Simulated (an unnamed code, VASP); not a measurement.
# InGa3N4: VASP beside the unnamed code

One calculation is typed for both programs; each brings its own data sets. How far apart do they land? The cell is generated by rule, not measured, and may not be a known phase. The cell is taken from a series of runs on this material, whose earlier steps may have relaxed, scaled, displaced or heated it; both programs get it as it stands.

Program: the unnamed code. Level of theory: plane waves, with VASP 6.6.1 beside it; LDA. Results are calculated unless marked as measured.

### Step 1. Starting point

The structure is monoclinic, space group Pm (No. 6). The conventional cell has a = 5.274 Å, b = 3.228 Å, c = 5.631 Å, α = 90.00°, β = 90.13°, γ = 90.00°. Nearest to N lie 3 Ga at 1.96 Å and 1 In at 2.13 Å. Nearest to N lie 4 Ga at 1.96 to 1.97 Å. N has 2 Ga at 1.89 to 1.90 Å and 2 In at 2.08 Å nearest. N has 3 Ga at 1.94 Å and 1 In at 2.10 Å nearest. Ga has 4 N at 1.89 to 1.96 Å nearest. Nearest to Ga lie 4 N at 1.90 to 1.97 Å. Farther neighbours and most contacts between anions are not listed.

Coordinates:

```cif
data_structure
_symmetry_space_group_name_H-M 'P 1'
_symmetry_Int_Tables_number 1
_cell_length_a 3.2278
_cell_length_b 5.6310
_cell_length_c 5.2744
_cell_angle_alpha 90.131
_cell_angle_beta 90.000
_cell_angle_gamma 90.000
_cell_volume 95.86
loop_
_atom_site_label
_atom_site_type_symbol
_atom_site_fract_x
_atom_site_fract_y
_atom_site_fract_z
_atom_site_occupancy
N1 N 0.00000 0.33517 0.40571 1
N2 N 0.50000 0.83210 0.37038 1
N3 N 0.50000 0.14340 0.86326 1
N4 N 0.00000 0.68738 0.86858 1
Ga5 Ga 0.50000 0.83344 0.99861 1
Ga6 Ga 0.50000 0.16024 0.50270 1
Ga7 Ga 0.00000 0.67259 0.50073 1
In8 In 0.00000 0.33568 0.00203 1
```

### Step 2. VASP: relaxation of cell and atoms, LDA, pair 1

The relaxed volume is the usual yardstick between codes: in a stiff, nearly cubic crystal its relative difference is about their pressure difference at one cell divided by the bulk modulus.

Lines of VASP's logs that name or quote its potential files are left out.

INCAR

```
SYSTEM = InGa3N4
PREC = Accurate
ENCUT = 600
EDIFF = 1E-07
NELM = 120
ISMEAR = 0
SIGMA = 0.01
LREAL = .FALSE.
ALGO = Normal
GGA = CA
NBANDS = 44
LORBIT = 11
LWAVE = .FALSE.
LCHARG = .FALSE.
ISIF = 3
IBRION = 2
NSW = 80
EDIFFG = -0.005
LASPH = .TRUE.
GGA_COMPAT = .FALSE.
NELMIN = 4
EFERMI = MIDGAP
KPAR = 2
```

POSCAR

```
InGa3N4
1.0
    3.2278080000      0.0000000000      0.0000000000
    0.0000000000      5.6309680000     -0.0064270000
    0.0000000000     -0.0060210000      5.2743500000
N Ga In
4 3 1
Direct
    0.0000000000      0.3351696849      0.4057084068
    0.5000000000      0.8321001019      0.3703781333
    0.5000000000      0.1434026378      0.8632560692
    0.0000000000      0.6873810564      0.8685820619
    0.5000000000      0.8334442035      0.9986114964
    0.5000000000      0.1602377727      0.5027022947
    0.0000000000      0.6725852271      0.5007293231
    0.0000000000      0.3356798036      0.0020316085
```

KPOINTS

```
Automatic mesh
0
Gamma
8 5 5
0 0 0
```

The projector-augmented-wave data sets are N, Ga_d and In_d (LDA family, release 64).

The run is started by

```sh
> mpirun -np 2 vasp_std
```

Numbers of over 12 decimals in the logs are rounded to 6 here.

Output:

```text
[banner, memory and clock lines left out]
running    2 mpi-ranks, on    1 nodes
 distrk:  each k-point on    1 cores,    2 groups
 distr:  one band on    1 cores,    1 groups

 POSCAR found type information on POSCAR N GaIn
 POSCAR found :  3 types and       8 ions
 LDA part: xc-table for (Slater(with rela. corr.)+CA(PZ))
 , standard interpolation
 POSCAR, INCAR and KPOINTS ok, starting setup
 FFT: planning ... GRIDC
 FFT: planning ... GRID_SOFT
 FFT: planning ... GRID
 WAVECAR not read
 entering main loop
       N       E                     dE             d eps       ncg     rms          rms(c)
DAV:   1     0.861254684551E+03    0.86125E+03   -0.36595E+04  6140   0.317E+03
DAV:   2     0.123042645008E+03   -0.73821E+03   -0.71085E+03  5840   0.751E+02
DAV:   3    -0.474452611204E+02   -0.17049E+03   -0.16532E+03  6516   0.256E+02
DAV:   4    -0.620234595472E+02   -0.14578E+02   -0.14441E+02  7360   0.748E+01
DAV:   5    -0.624925629467E+02   -0.46910E+00   -0.46746E+00  7640   0.140E+01    0.176E+01
DAV:   6    -0.537864821098E+02    0.87061E+01   -0.31359E+01 10960   0.623E+01    0.988E+00
DAV:   7    -0.540265632399E+02   -0.24008E+00   -0.44859E+00  6308   0.114E+01    0.391E+00
DAV:   8    -0.539297450687E+02    0.96818E-01   -0.25487E-01  8620   0.597E+00    0.218E+00
DAV:   9    -0.538939431793E+02    0.35802E-01   -0.78797E-02  9140   0.446E+00    0.403E-01
DAV:  10    -0.538940180273E+02   -0.74848E-04   -0.92342E-03  8276   0.190E+00    0.352E-01
DAV:  11    -0.538940204694E+02   -0.24421E-05   -0.20913E-03  9856   0.834E-01    0.995E-02
DAV:  12    -0.538940275247E+02   -0.70552E-05   -0.56138E-04  7984   0.359E-01    0.338E-02
DAV:  13    -0.538940356090E+02   -0.80843E-05   -0.12656E-04  7692   0.170E-01    0.199E-02
DAV:  14    -0.538940355226E+02    0.86344E-07   -0.20671E-05  8124   0.120E-01    0.671E-03
DAV:  15    -0.538940359456E+02   -0.42297E-06   -0.70401E-06  7292   0.277E-02    0.275E-03
DAV:  16    -0.538940360005E+02   -0.54923E-07   -0.14389E-06  7764   0.102E-02    0.284E-03
DAV:  17    -0.538940359867E+02    0.13773E-07   -0.12154E-07  3672   0.127E-02
   1 F= -.53894036E+02 E0= -.53894036E+02  d E =-.538940E+02
[...]
2 F= -.53894017E+02 E0= -.53894017E+02  d E =0.186854E-04
[...]
3 F= -.53895165E+02 E0= -.53895165E+02  d E =-.112867E-02
[...]
4 F= -.53895164E+02 E0= -.53895164E+02  d E =-.112791E-02
 curvature:  -0.24 expect dE=-0.128E-04 dE for cont linesearch -0.737E-06
 ZBRENT: accuracy reached
 trial: gam= 0.03728 g(F)=  0.459E-04 g(S)=  0.691E-05 ort =-0.118E-03 (trialstep = 0.902E+00)
 search vector abs. value=  0.504E-04
 bond charge predicted
       N       E                     dE             d eps       ncg     rms          rms(c)
DAV:   1    -0.538951709795E+02   -0.70806E-05   -0.76175E-03  5780   0.470E-01    0.325E-02
DAV:   2    -0.538951899621E+02   -0.18983E-04   -0.26193E-04  8392   0.134E-01    0.110E-02
DAV:   3    -0.538951878595E+02    0.21026E-05   -0.13210E-05  8788   0.446E-02    0.667E-03
DAV:   4    -0.538951870911E+02    0.76837E-06   -0.26021E-06  9896   0.359E-02    0.215E-03
DAV:   5    -0.538951871205E+02   -0.29395E-07   -0.10621E-06  6440   0.135E-02    0.904E-04
DAV:   6    -0.538951871238E+02   -0.33288E-08   -0.14771E-07  3720   0.602E-03
   5 F= -.53895187E+02 E0= -.53895187E+02  d E =-.232298E-04
 trial-energy change:   -0.000023  1 .order   -0.000023   -0.000044   -0.000003
 step:   0.9573(harm=  0.9573)  dis= 0.00046  next Energy=   -53.895187 (dE=-0.232E-04)
 reached required accuracy - stopping structural energy minimisation
```

From OUTCAR (step 2):

```text
ion  position               nearest neighbor table
   1  0.000  0.335  0.406-   6 1.96   6 1.96   7 1.96   8 2.13
   2  0.500  0.832  0.370-   5 1.96   7 1.97   7 1.97   6 1.97
   3  0.500  0.143  0.863-   5 1.89   6 1.90   8 2.08   8 2.08
   4  0.000  0.687  0.869-   5 1.94   5 1.94   7 1.94   8 2.10
   5  0.500  0.833  0.999-   3 1.89   4 1.94   4 1.94   2 1.96   8 3.23   8 3.23   8 3.26   8 3.26

  LATTYP: Found a simple monoclinic cell.
 ALAT       =     5.2743534367
 B/A-ratio  =     0.6119817412
 C/A-ratio  =     1.0676136394
 COS(beta)  =    -0.0022829263

 Subroutine GETGRP returns: Found  2 space group operations
 (whereof  2 operations were pure point group operations)

The static configuration has the point symmetry C_1h.

 Found     65 irreducible k-points:

   k-points           NKPTS =     65   k-points in BZ     NKDIM =     65   number of bands    NBANDS=     44

   dimension x,y,z NGX =    28 NGY =   48 NGZ =   42
   dimension x,y,z NGXF=    56 NGYF=   96 NGZF=   84

   ENCUT  =  600.0 eV  44.10 Ry    6.64 a.u.   6.45 11.25 10.53*2*pi/ulx,y,z

   NELECT =      72.0000    total number of electrons

 k-points in reciprocal lattice and weights: Automatic mesh
   0.00000000  0.00000000  0.00000000       0.005
   0.12500000  0.00000000  0.00000000       0.010
   0.25000000  0.00000000  0.00000000       0.010
   0.37500000  0.00000000  0.00000000       0.010
   0.50000000  0.00000000  0.00000000       0.005
   0.00000000  0.20000000 -0.00000000       0.010
   0.12500000  0.20000000 -0.00000000       0.020
   0.25000000  0.20000000 -0.00000000       0.020
   0.37500000  0.20000000 -0.00000000       0.020
[...]
0.37500000 -0.20000000  0.40000000       0.020
   0.50000000 -0.20000000  0.40000000       0.010

 average (electrostatic) potential at core
       1 -61.3554       2 -61.4158       3 -61.0522       4 -61.2631       5 -63.9546
       6 -64.0778       7 -64.1468       8 -93.1773

 E-fermi :   6.5308

 k-point     1 :       0.0000    0.0000    0.0000
  band No.  band energies     occupation
    ...
     32       4.7097      2.00000
     33       4.9858      2.00000
     34       5.6885      2.00000
     35       5.8202      2.00000
     36       5.9651      2.00000
     37       7.0965      0.00000
     38       9.5322      0.00000
     39      10.5899      0.00000
     40      11.0768      0.00000
     41      11.6015      0.00000
    ...

 k-point     2 :       0.1250    0.0000    0.0000
  band No.  band energies     occupation
    ...
     32       4.3022      2.00000
     33       4.4247      2.00000
     34       5.1153      2.00000
     35       5.6079      2.00000
     36       5.7255      2.00000
     37       7.9802      0.00000
     38      10.1755      0.00000
     39      11.3264      0.00000
     40      11.4090      0.00000
     41      11.7747      0.00000
    ...

 k-point     3 :       0.2500    0.0000    0.0000
  band No.  band energies     occupation
    ...
     32       3.2565      2.00000
     33       3.4939      2.00000
     34       4.2308      2.00000
     35       5.2581      2.00000
     36       5.3124      2.00000
     37       9.1546      0.00000
     38      10.9136      0.00000
     39      11.3586      0.00000
     40      12.4593      0.00000
     41      13.0149      0.00000
    ...

  Total       -0.0140950     -0.0158860     -0.0233198      0.0000000      0.0023137      0.0000000
  in kB       -0.2344787     -0.2642742     -0.3879401      0.0000000      0.0384892      0.0000000
  external PRESSURE =      -0.2955644 kB  Pullay stress =       0.0000000 kB

  energy-cutoff  :      600.00
  volume of cell :       96.31
      direct lattice vectors                 reciprocal lattice vectors
     3.232993526  0.000000000  0.000000000     0.309310858  0.000000000  0.000000000
     0.000000000  5.639621128 -0.006568239     0.000000000  0.177317117  0.000206567
     0.000000000 -0.006153569  5.282221637     0.000000000  0.000220487  0.189314540

 POSITION                                       TOTAL-FORCE (eV/Angst)
 -----------------------------------------------------------------------------------
      0.00000      1.88791      2.13990         0.000000     -0.002293     -0.003250
      1.61650      4.69033      1.95097         0.000000      0.001590      0.003059
      1.61650      0.80443      4.55977         0.000000      0.001704     -0.000487
      0.00000      3.87027      4.58401         0.000000     -0.000202      0.003190
      1.61650      4.69441      5.26930         0.000000     -0.001957      0.000126
      1.61650      0.90071      2.65448         0.000000      0.002498     -0.001524
      0.00000      3.78993      2.64068         0.000000     -0.001189     -0.001264
      0.00000      1.89273      0.00801         0.000000     -0.000151      0.000149
 -----------------------------------------------------------------------------------
    total drift:                                0.000000     -0.000536     -0.001100

  FREE ENERGIE OF THE ION-ELECTRON SYSTEM (eV)
  ---------------------------------------------------
  free  energy   TOTEN  =       -53.8951871238 eV

  energy  without entropy=      -53.8951871238  energy(sigma->0) =      -53.89518712

 reached required accuracy - stopping structural energy minimisation

 total charge
# of ion       s       p       d       tot
------------------------------------------
    1        1.212   2.453   0.000   3.665
    2        1.208   2.458   0.000   3.665
    3        1.215   2.508   0.000   3.723
    4        1.212   2.478   0.000   3.690
    5        0.799   0.935  10.197  11.932
    6        0.795   0.901  10.178  11.874
    7        0.792   0.878  10.164  11.834
    8        0.790   0.917  10.034  11.742
--------------------------------------------------
tot          8.023  13.527  40.574  62.124

[... 3 further parts left out ...]
```

CONTCAR:

```
InGa3N4
   1.00000000000000
     3.2329935256683324    0.0000000000000000    0.0000000000000000
     0.0000000000000000    5.6396211283386508   -0.0065682390069783
     0.0000000000000000   -0.0061535688327559    5.2822216371058524
  N               Ga              In
     4     3     1
Direct
     0.0000000000000000    0.3352015055899999    0.4055297375515455
     0.5000000000000000    0.8320780072098691    0.3703805632984247
     0.5000000000000000    0.1435808258081266    0.8634076366794845
     0.0000000000000000    0.6872124179219118    0.8686725115907881
     0.5000000000000000    0.8334880054899643    0.9985902191400930
     0.5000000000000000    0.1602598409445255    0.5027307593499500
     0.0000000000000000    0.6725652510250996    0.5007547424475505
     0.0000000000000000    0.3356146339105061    0.0019332238421691
```

The run keeps the 2 symmetry operations of its start, so it cannot find a distortion of lower symmetry.

(Part 1 of 2 ends here.)

[Lines on the potential files, build, host, timing and source positions are cut from VASP's logs without a mark.]

[Logs are printed without paths, hosts, clocks, repeated set-up lines and the standing remarks that a program may print on its own settings, such as how far it seeks lower states.]

[Hosts, paths, dates, database ids (printed as entryN), source tags and the programs' standing remarks are cut or masked in the printed files.]

[VASP runs that did not converge can be left out without a line of their own.]
